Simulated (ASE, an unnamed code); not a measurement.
**Energy and forces of generalised stacking fault on (110) of BePd (80 atoms)**

Aim: energy, forces and density of states of generalised stacking fault on (110) of BePd (80 atoms) at a fixed geometry.

Program: the unnamed code. Level of theory: Kohn-Sham DFT, r2SCAN, PAW (set soft_2), plane waves. Results are calculated unless marked as measured.

**1. Set-up**

The cell holds 80 atoms: 40 Be and 40 Pd. Cell: a = 5.626 Å, b = 7.956 Å, c = 19.896 Å, α = 90.0°, β = 88.6°, γ = 90.0°. It derives from BePd (CsCl-type). CsCl-type BePd (a = 2.813 Å), cell with z along [110], 2 x 2 x 5 periods; the third cell vector is tilted by 0.167 of [001] and lengthened by 0 Å, so the cell holds one fault; displaced by a Gaussian of 0.01 Å.

Before any run, some limits are plain. The cell is under 6 Å thick along one periodic direction, so every atom has periodic images of itself close by, which move with it. The host structure and its lattice constant were typed by rule, without a check against the phase diagram.

**2. Plane-wave single point**

One self-consistent run at the given positions yields energy and forces.

input.yaml reads:

```yaml
crystal:
  lattice:
    - [5.626, 0.0, 0.0]
    - [0.0, 7.95637, 0.0]
    - [0.46881, 0.0, 19.89091]
  atoms:
    - { symbol: Be, position: [0.91871, 0.00027, 0.99902] }
    - { symbol: Pd, position: [0.24191, 0.99952, 0.09869] }
    - { symbol: Be, position: [0.41558, 0.99772, 0.00056] }
    - { symbol: Pd, position: [0.74109, 0.99882, 0.0999] }
    - { symbol: Be, position: [0.91389, 0.50274, 0.99906] }
    - { symbol: Pd, position: [0.24086, 0.5016, 0.099] }
    - { symbol: Be, position: [0.41819, 0.4996, 0.99955] }
    - { symbol: Pd, position: [0.74164, 0.50184, 0.09976] }
    - { symbol: Be, position: [0.98738, 0.24887, 0.09917] }
    - { symbol: Pd, position: [0.23156, 0.24839, 0.19966] }
    - { symbol: Be, position: [0.4897, 0.24766, 0.10009] }
    - { symbol: Pd, position: [0.73276, 0.25202, 0.19958] }
    - { symbol: Be, position: [0.98385, 0.99955, 0.19892] }
    - { symbol: Pd, position: [0.22374, 0.00195, 0.29996] }
    - { symbol: Be, position: [0.48123, 0.99874, 0.19967] }
    - { symbol: Pd, position: [0.72454, 0.99863, 0.29885] }
    - { symbol: Be, position: [0.992, 0.75026, 0.09987] }
    - { symbol: Pd, position: [0.23408, 0.74929, 0.19993] }
    - { symbol: Be, position: [0.49128, 0.74924, 0.0994] }
    - { symbol: Pd, position: [0.73335, 0.74921, 0.19987] }
    - { symbol: Be, position: [0.9843, 0.49986, 0.19955] }
    - { symbol: Pd, position: [0.2225, 0.50009, 0.29973] }
    - { symbol: Be, position: [0.48441, 0.4995, 0.19923] }
    - { symbol: Pd, position: [0.72266, 0.49756, 0.2991] }
    - { symbol: Be, position: [0.97523, 0.2509, 0.29945] }
    - { symbol: Pd, position: [0.21695, 0.25171, 0.39936] }
    - { symbol: Be, position: [0.47494, 0.24974, 0.30036] }
    - { symbol: Pd, position: [0.71862, 0.25026, 0.3997] }
    - { symbol: Be, position: [0.96726, 0.99953, 0.39973] }
    - { symbol: Pd, position: [0.20897, 0.99969, 0.49944] }
    - { symbol: Be, position: [0.46807, 0.9998, 0.40005] }
    - { symbol: Pd, position: [0.70653, 0.99948, 0.49976] }
    - { symbol: Be, position: [0.97367, 0.74866, 0.29972] }
    - { symbol: Pd, position: [0.21958, 0.75219, 0.39898] }
    - { symbol: Be, position: [0.47874, 0.75156, 0.29976] }
    - { symbol: Pd, position: [0.71914, 0.74824, 0.39979] }
    - { symbol: Be, position: [0.96628, 0.50156, 0.39921] }
    - { symbol: Pd, position: [0.20713, 0.49955, 0.49931] }
    - { symbol: Be, position: [0.4693, 0.49991, 0.3998] }
    - { symbol: Pd, position: [0.70696, 0.50109, 0.49894] }
    - { symbol: Be, position: [0.95923, 0.24976, 0.49933] }
    - { symbol: Pd, position: [0.19953, 0.24995, 0.59953] }
    - { symbol: Be, position: [0.45459, 0.24911, 0.50015] }
    - { symbol: Pd, position: [0.69972, 0.25142, 0.59941] }
    - { symbol: Be, position: [0.95037, 0.00021, 0.59872] }
    - { symbol: Pd, position: [0.19171, 0.99969, 0.69931] }
    - { symbol: Be, position: [0.44962, 0.00073, 0.59911] }
    - { symbol: Pd, position: [0.69162, 0.00035, 0.70007] }
    - { symbol: Be, position: [0.95908, 0.75073, 0.49963] }
    - { symbol: Pd, position: [0.20031, 0.7509, 0.59949] }
    - { symbol: Be, position: [0.45905, 0.74847, 0.50024] }
    - { symbol: Pd, position: [0.69859, 0.75183, 0.59888] }
    - { symbol: Be, position: [0.94832, 0.49939, 0.59911] }
    - { symbol: Pd, position: [0.19212, 0.49957, 0.69905] }
    - { symbol: Be, position: [0.44867, 0.50152, 0.59953] }
    - { symbol: Pd, position: [0.69357, 0.50098, 0.69956] }
    - { symbol: Be, position: [0.94287, 0.25053, 0.70023] }
    - { symbol: Pd, position: [0.18341, 0.25085, 0.7988] }
    - { symbol: Be, position: [0.44164, 0.25239, 0.69968] }
    - { symbol: Pd, position: [0.68486, 0.24951, 0.80003] }
    - { symbol: Be, position: [0.93237, 0.00168, 0.79928] }
    - { symbol: Pd, position: [0.17603, 0.00013, 0.89897] }
    - { symbol: Be, position: [0.43091, 0.99838, 0.79997] }
    - { symbol: Pd, position: [0.67097, 0.99848, 0.89981] }
    - { symbol: Be, position: [0.94313, 0.7493, 0.6999] }
    - { symbol: Pd, position: [0.18361, 0.75012, 0.79935] }
    - { symbol: Be, position: [0.44234, 0.74919, 0.69851] }
    - { symbol: Pd, position: [0.68285, 0.7481, 0.79856] }
    - { symbol: Be, position: [0.93532, 0.49942, 0.79875] }
    - { symbol: Pd, position: [0.17668, 0.49958, 0.89919] }
    - { symbol: Be, position: [0.43067, 0.49778, 0.79971] }
    - { symbol: Pd, position: [0.67346, 0.50029, 0.89926] }
    - { symbol: Be, position: [0.92321, 0.24973, 0.89988] }
    - { symbol: Pd, position: [0.16538, 0.2494, 0.99905] }
    - { symbol: Be, position: [0.42544, 0.24971, 0.89931] }
    - { symbol: Pd, position: [0.66771, 0.24969, 0.99952] }
    - { symbol: Be, position: [0.92559, 0.75024, 0.89841] }
    - { symbol: Pd, position: [0.1676, 0.75022, 0.0001] }
    - { symbol: Be, position: [0.42835, 0.75146, 0.89852] }
    - { symbol: Pd, position: [0.66533, 0.74853, 0.99856] }
kpoints:
  mp_grid: { grid: [4, 3, 1] }
hamiltonian:
  xc: r2scan
scf:
  occupations: { method: fermi_dirac, width: 0.1 }
output:
  forces: true
  stress: true
  populations: true
  dos:
    method: { smearing: { sigma: 0.15 } }
    de: 0.1
    projected: { site_lists: { Be: [Be], Pd: [Pd] } }
  eigenvalues: true
  write_density: true
  write_potential: true
  volumetric_format: npy
```

Run with:

```
$ dft run input.yaml --threads 8 --pin off --max-ram 15872MiB --backend cpu --events-out ev --progress --plain --runs-dir out
```

The log of the run:

```text
Engine: dft, aarch64-unknown-linux-gnu
Pseudopotentials: kind: paw
Pseudopotential: Be, paw, valence charge 2, recommended cutoff 500 eV (meta_gga), Be.paw
Pseudopotential: Pd, paw, valence charge 18, recommended cutoff 500 eV (meta_gga), Pd.paw
[... 6 lines on functional and potentials left out ...]
Crystal: 80 atoms, lattice volume = 890.368 Å³
Basis set: ecut = 500 eV, 22617 PW (Γ), exchange–correlation on 180×240×600 points (64 copies of the dense FFT grid, shifted against one another)
Bands: 480, of which v1, the nominal top of the filled ones, is band 400 counted from 1 (399 counted from 0)
Symmetry: 1 space group operations
Space group: P1 (ITA 1), of the structure as read, at distance tolerance 9.6e-5 Å
k-points: 7 of 12 (time reversal used)
[... 7 lines on functional and potentials left out ...]
Initial density: superposition of atomic densities (neutral atoms: chi_scale 0, normalization atom), corrected by the library's trained network
Initial wavefunctions: pseudopotential atomic-orbital guess
Functional: x = r2scan, c = r2scan; τ floored in thin density (d = 2e-4 eV/Å³)
SCF iter   1: F=—  HF=-283207.885796 eV  |F-HF|=—  |Δ(HF+E_count)|=         —  Δρ=1.23e-2  dr2=9.20e-1  dr2_τ=1.02e0  ethr=1.77e-3  ⟨swp⟩=5.3  Hψ=12543  notcnv=0  defer=99
preconditioner: auto → Kerker (q_TF=auto, 2.680 Å⁻¹)  [metal: Δε(μ)=0.009 eV  Ē_g=8.581 eV  σ=0.100 eV  W_gap=0.02  n_scr=286 (ndim 8)  ℏωp=27.3 eV  f_vac=0.000  D(μ)=31.81/eV (n_scr^D=248)]
SCF iter   2: F=—  HF=-283209.083220 eV  |F-HF|=—  |Δ(HF+E_count)|=    1.20e0  Δρ=6.36e-3  dr2=1.72e-1  dr2_τ=1.76e-2  ethr=1.15e-4  ⟨swp⟩=2.0  Hψ=5799  notcnv=0  defer=305
SCF iter   3: F=—  HF=-283209.045941 eV  |F-HF|=—  |Δ(HF+E_count)|=   3.73e-2  Δρ=2.17e-3  dr2=4.56e-2  dr2_τ=2.45e-3  ethr=2.15e-5  ⟨swp⟩=2.0  Hψ=5867  notcnv=0  defer=305
SCF iter   4: F=—  HF=-283209.037558 eV  |F-HF|=—  |Δ(HF+E_count)|=   8.38e-3  Δρ=4.39e-4  dr2=1.46e-3  dr2_τ=2.49e-4  ethr=5.69e-6  ⟨swp⟩=2.0  Hψ=4732  notcnv=0  defer=305
SCF iter   5: F=—  HF=-283209.037552 eV  |F-HF|=—  |Δ(HF+E_count)|=   6.36e-6  Δρ=2.65e-4  dr2=1.60e-3  dr2_τ=5.52e-5  ethr=1.82e-7  ⟨swp⟩=2.0  Hψ=5588  notcnv=0  defer=305
SCF iter   6: F=—  HF=-283209.037428 eV  |F-HF|=—  |Δ(HF+E_count)|=   1.24e-4  Δρ=1.07e-4  dr2=1.44e-4  dr2_τ=3.26e-6  ethr=1.82e-7  ⟨swp⟩=1.0  Hψ=3055  notcnv=0  defer=305
SCF iter   7: F=—  HF=-283209.037463 eV  |F-HF|=—  |Δ(HF+E_count)|=   3.48e-5  Δρ=2.45e-5  dr2=2.02e-5  dr2_τ=3.75e-7  ethr=1.80e-8  ⟨swp⟩=2.0  Hψ=4526  notcnv=0  defer=305
SCF iter   8: F=—  HF=-283209.037329 eV  |F-HF|=—  |Δ(HF+E_count)|=   1.35e-4  Δρ=2.00e-5  dr2=6.43e-6  dr2_τ=3.78e-7  ethr=2.53e-9  ⟨swp⟩=1.0  Hψ=3055  notcnv=0  defer=305
SCF iter   9: F=—  HF=-283209.037328 eV  |F-HF|=—  |Δ(HF+E_count)|=   5.58e-7  Δρ=4.95e-6  dr2=9.66e-7  dr2_τ=1.36e-8  ethr=8.04e-10  ⟨swp⟩=2.3  Hψ=4363  notcnv=0  defer=305
SCF iter  10: F=-283209.037328 eV  HF=-283209.037328 eV  |F-HF|=5.99e-8  |Δ(HF+E_count)|=   2.02e-8  Δρ=1.41e-6  dr2=6.51e-8  dr2_τ=2.27e-9  ethr=1.25e-11  ⟨swp⟩=14.7  Hψ=24083  notcnv=0
SCF 1 converged in 10 iterations: F = -283209.037328 eV  dr2 = 6.51e-8
  greatest PAW one-centre occupation: 1.003 electrons in one spin orbital (limit 2), on the Pd atom at site 77 (counted from 0), in its partial waves of l = 0
SCF converged after 10 iterations
Free energy (F): -283209.037328 eV
Harris-Foulkes:  -283209.037328 eV  (|F-HF|=5.99e-8)
Internal energy: -283208.046997 eV  (E = F + TS)
E sigma→0 (E₀):  -283208.542162 eV
Entropy (-TS):   -0.990331 eV (-12.379 meV/atom)
Fermi energy:    16.800884 eV
--- Per-component energies (eV) ---
  E_band       = -8378.529378
  E_kinetic    = 21402.305103
  E_local      = -88292.425967  (includes V_loc(G=0)·N_el)
  E_nonlocal   = 8794.520306
  E_hartree    = 36586.260243
  E_xc         = -7202.064368
  E_vxc        = -10292.627084  (∫ρ·V_xc dr)
  E_paw        = -153286.668714  (= ΣΔE_a)
  E_vpaw       = -13916.435068  (= ΣTr[D̂ρ^β])
  E_aug_tail   = 0.004435  (compensation charges beyond the density's cutoff)
  E_vtau       = 753.582853  (kinetic-family band-sum trace: ∫τ·v_τ [+ j·A + Jᵃ·Aᵃ] dr)
  E_ewald      = -101191.413489
  E_core_change = -18.564545  (= ΣΔE_core)
  E_smearing   = -0.990331  (= −TS)
  E_closure    = 0.000000  (closes the sum)
  Σ components = -283209.037328   (vs F -283209.037328, Δ=0.00e0)
--- Forces (eV/Å), atoms counted from 1 ---
  atom   1  Be     0.42871472    -0.03608621    -0.48868351
  atom   2  Pd    -0.58249682     0.02485115     0.55864568
  atom   3  Be     0.61258355     0.10451172    -0.80286717
  atom   4  Pd    -0.42914405     0.00091549     0.15572572
  atom   5  Be     0.56953325    -0.12658947    -0.56875360
  atom   6  Pd    -0.43807392    -0.22071151     0.37616831
  atom   7  Be     0.49177755    -0.03083185    -0.59968489
  atom   8  Pd    -0.48168215    -0.13381894     0.18451681
  atom   9  Be    -0.42741485     0.04839882     0.55614026
  atom  10  Pd     0.06691629     0.11699292    -0.08058891
  atom  11  Be    -0.45160859     0.11160788     0.49444003
  atom  12  Pd    -0.04224850    -0.19953859    -0.04176903
  atom  13  Be    -0.09639134    -0.00276831     0.08274515
  atom  14  Pd     0.03236899    -0.11402132    -0.04693794
[...]
atom  79  Be    -0.05417462    -0.08286447     0.02512773
  atom  80  Pd     0.57457003     0.11415655    -0.12648818
  max |Σ_I F_I| component: 5.56e-5 eV/Å
--- Stress (GPa, compression-positive) ---
        0.804383       0.004868      -1.908072
        0.004868      -0.379829       0.010864
       -1.908072       0.010864       0.648622
  P = ⅓ Tr σ = 0.3577 GPa (3.577 kbar)
--- Band table (eV; the first three rows and the last of 7) ---
  k-point 0: bands = ["-71.1119", "-71.0904", "-71.0883", "-71.0840", [... 464 levels ...], "23.5000", "23.5612", "23.5777", "23.6139", "23.6698", "23.7368", "23.7559", "23.7978", "23.8750", "23.9481", "24.0101", "24.0570"]
[...]
--- Löwdin populations: 80 sites ---
  site symbol       q [e]
     0     Be      1.3957
     1     Pd     17.6197
     2     Be      1.3972
[...]
79     Pd     17.6184
  spilling = 0.049488 (of n_electrons = 800.000000)
```

Run time: 4.1 min. Hardware: 8 threads of Arm Neoverse V1, shared host; peak memory 11 GiB; 32 min of CPU time.

The program notes that it cut back its work space to fit the memory limit.

Read from the output:

- free energy: -283209.0373 eV
- free energy per atom: -3540.1130 eV/atom
- SCF cycles: 10
- pressure: 0.3577 GPa
- r.m.s. force component: 0.1897 eV/Å
- longest force: 1.015 eV/Å
- Fermi energy: 16.8 eV
- levels partly filled by over 2 per cent: 79
- spilling of the projection: 0.04949

Neighbours are counted within 2.98 Å (Be-Be), 2.72 Å (Be-Pd), 3.16 Å (Pd-Pd), cutoffs set anew for this text.

Length of the force by element and coordination:

| element | coordination | atoms | mean length of the force (eV/Å) | spread | least | most |
| --- | --- | --- | --- | --- | --- | --- |
| Be | all | 40 | 0.228 | 0.277 | 0.045 | 1.02 |
| Be | 13 | 6 | 0.786 | 0.118 | 0.651 | 1.02 |
| Be | 14 | 34 | 0.130 | 0.153 | 0.045 | 0.751 |
| Pd | all | 40 | 0.227 | 0.189 | 0.0107 | 0.807 |
| Pd | 13 | 6 | 0.600 | 0.107 | 0.457 | 0.807 |
| Pd | 14 | 34 | 0.161 | 0.105 | 0.0107 | 0.609 |

Density of states as counts of states in windows of 1 eV (from the Fermi level), total and the larger projections:

| from (eV) | to (eV) | total | Pd d | Be s |
| --- | --- | --- | --- | --- |
| -10 | -9 | 4.7 | 0.1 | 4.2 |
| -9 | -8 | 9.3 | 0.8 | 7.5 |
| -8 | -7 | 23.1 | 9.9 | 10.7 |
| -7 | -6 | 52.3 | 39.2 | 9.8 |
| -6 | -5 | 105.8 | 94.8 | 4.1 |
| -5 | -4 | 67.3 | 62.7 | 1.2 |
| -4 | -3 | 108.8 | 99.9 | 4.8 |
| -3 | -2 | 73.5 | 61.8 | 6.0 |
| -2 | -1 | 20.8 | 11.4 | 4.1 |
| -1 | 0 | 13.0 | 3.5 | 1.3 |
| 0 | 1 | 25.0 | 5.6 | 1.2 |
| 1 | 2 | 21.8 | 2.8 | 1.1 |
| 2 | 3 | 17.9 | 1.3 | 0.5 |
| 3 | 4 | 8.1 | 0.4 | 0.1 |
| 4 | 5 | 6.8 | 0.2 | 0.1 |

The stored curve holds about 479 of the 800 electrons; the rest, give or take the few that broadening carries across the Fermi level, lie in deeper levels below its range.

The levels nearest the highest filled one (over half full), pooled over k-points and spins:

```
level less the highest filled one (eV)  occupation
                                -0.081        1.46
                               -0.0363        1.27
                               -0.0319        1.25
                               -0.0279        1.23
                               -0.0198        1.19
                                     0        1.10
                                0.0254       0.971
                                 0.026       0.968
                                0.0289       0.954
                                0.0293       0.951
                                0.0488       0.855
                                0.0543       0.828
```

Electrostatic potential energy in the ca plane at fractional y = 0.000, with atoms of Be and Pd within 0.2 Å of it. With pseudopotentials it is smooth inside the atoms' cores, unlike the true potential.

Ten even steps from '0' (-51 eV) to '9' (18 eV), each cell a mean:
```
25899999973258999999732589999997325899999973
25887668987689987799865799888998546999899974
68873125899999742369998998534799889986457997
99961003899999610048999996201489999973014899
99973014899999620148999996200489999962003899
99986457998899853479998998423689999974125899
89999899985469988899865799877898668997668997
46999999973258999999732589999997325899999974
25898889985468998999743689999997325899999973
46885347998889864579987899756898768998778986
88862014899999730158999997312589999974236999
99961004899999620038999996100489999962004899
99974236999999731258999997301489999962004899
99998778986689976689977898645799889985347999
68999999973258999999743689999997546999889986
```
Columns run along c (16.0 Å, from fractional 0.00 to 0.80 of the cell; values clipped at the 3rd and 97th percentile), rows up along a (5.6 Å). Atoms in or near the plane, at fractional coordinates: Pd at (0.10, 0.24), Be at (0.00, 0.42), Pd at (0.10, 0.74), Be at (0.20, 0.98), Pd at (0.30, 0.22), Be at (0.20, 0.48), Pd at (0.30, 0.72), Be at (0.40, 0.97), Pd at (0.50, 0.21), Be at (0.40, 0.47), Pd at (0.50, 0.71), Be at (0.60, 0.95), Pd at (0.70, 0.19), Be at (0.60, 0.45) and more.

(Continued in part 2 of 2.)

[Logs are printed without paths, hosts, clocks, repeated set-up lines and the standing remarks that a program may print on its own settings, such as how far it seeks lower states.]

[Hosts, paths, dates, database ids (printed as entryN), source tags and the programs' standing remarks are cut or masked in the printed files.]
